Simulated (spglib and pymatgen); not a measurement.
Space group P4/mmm (No. 123); a = b = 3.9889 Å, c = 9.3332 Å, α = β = γ = 90.00°

```
atom  site  symmetry       x       y       z
----  ----  --------  ------  ------  ------
La      1a     4/mmm  0.0000  0.0000  0.0000
Bi      2h       4mm  0.5000  0.5000  0.2784
Cl      1b     4/mmm  0.0000  0.0000  0.5000
O       4i      2mm.  0.0000  0.5000  0.1617
```

Q: Describe the stacking of atomic layers parallel to (100) and the surface mesh of an ideal cut.

A: Surface mesh 3.989 Å × 9.333 Å, angle 90.0°, area 37.23 Å². The stacking repeats (up to a lateral shift) every 3.989 Å. Layers (atoms within 0.1 Å grouped), per mesh:

```csv
layer,height (Å),atoms,gap to next (Å)
1,0.00,Bi2 O2,1.99
2,1.99,Cl La O2,1.99
```

Structure: Materials Project mp-1205991, relaxed with DFT. By spglib and pymatgen, symprec 0.01 Å.
